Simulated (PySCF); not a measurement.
Method: PySCF 2.14.0 with PBE0-D3(BJ)/def2-TZVP // PBE0-D3(BJ)/def2-SVP. Isolated molecules, 0 K electronic values unless said otherwise. One relaxed conformer stands for a flexible species; it need not be the lowest. Excitations are Tamm–Dancoff values on a coarser integration grid. The basis has no diffuse functions, so Rydberg states are missing or too high.

Reference species: [Ga(H)3(NH3)] (neutral, multiplicity 1).

```yaml
S1–T1 gap (TDA): 0.25 eV
HOMO–LUMO gap: 7.20 eV
```

Changed species: [Ga(H)3(O(CH3)2)] (adduct with O(CH3)2; the reference has adduct with NH3).

Task: What does the change do to the S1–T1 gap (TDA) and HOMO–LUMO gap?

Result: the S1–T1 gap (TDA) rises by 0.21 eV, to 0.46 eV; the HOMO–LUMO gap rises by 0.47 eV, to 7.67 eV.
